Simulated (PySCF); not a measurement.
Gas-phase reaction: 2 Si₂H₅ + SiHF₃ → 3 SiHF + 2 SiH₄

Energies from PySCF, thermal terms from the rigid-rotor harmonic-oscillator model, ideal gas at 1 bar. † marks an energy on the PBE0/def2-TZVP geometry and frequencies. CCSD(T) freezes the core. Open shells (unrestricted): Si₂H₅ (multiplicity 2); the rest are closed-shell singlets. Si₂H₅, SiHF: computed as isolated molecules; such fragments, hydroxides, amides, oligomers or adducts are transient or little studied in the gas. CCSD(T) isn't extrapolated to the basis-set limit.

PBE0/def2-SVP† gives ΔH°(298 K) = 390 kJ.

Task: What do CCSD(T)/def2-TZVPP†, ωB97M-V/def2-TZVP†, PBE0/def2-QZVP† give?

Result: CCSD(T)/def2-TZVPP†: 339 kJ; ωB97M-V/def2-TZVP†: 303 kJ; PBE0/def2-QZVP†: 392 kJ. For scale, ΔH°(298 K) is 390 kJ at this level, 303 kJ at ωB97M-V/def2-TZVP†, and runs from 154 to 434 kJ over the 20 levels computed.
